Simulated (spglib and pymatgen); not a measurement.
# Dy2GaNi2 in Immm

```cif
data_Dy4Ga2Ni4
_chemical_formula_sum 'Dy4 Ga2 Ni4'
_space_group_name_H-M_alt 'Immm'
_space_group_IT_number 71
_space_group_name_Hall '-I 2 2'
_cell_length_a 4.16611
_cell_length_b 5.30154
_cell_length_c 8.17606
_cell_angle_alpha 90.000
_cell_angle_beta 90.000
_cell_angle_gamma 90.000
loop_
_atom_site_label
_atom_site_type_symbol
_atom_site_symmetry_multiplicity
_atom_site_Wyckoff_symbol
_atom_site_fract_x
_atom_site_fract_y
_atom_site_fract_z
_atom_site_occupancy
Dy1 Dy 4 j 0.00000 0.50000 0.20154 1
Ga1 Ga 2 a 0.00000 0.00000 0.00000 1
Ni1 Ni 4 h 0.00000 0.23316 0.50000 1
```

Question: Describe the stacking of atomic layers parallel to (110) and the surface mesh of an ideal cut.

Answer: Surface mesh 5.299 Å × 5.299 Å, angle 101.0°, area 27.56 Å². The stacking repeats (up to a lateral shift) every 3.276 Å. Layers (atoms within 0.1 Å grouped), per mesh:

| layer | height (Å) | atoms | gap to next (Å) |
|---|---|---|---|
| 1 | 0.00 | Ni | 0.76 |
| 2 | 0.76 | Ga | 0.76 |
| 3 | 1.53 | Ni | 0.87 |
| 4 | 2.40 | Dy2 | 0.87 |

Structure: Materials Project mp-1206933, relaxed with DFT. Analysis: spglib and pymatgen, 0.01 Å.
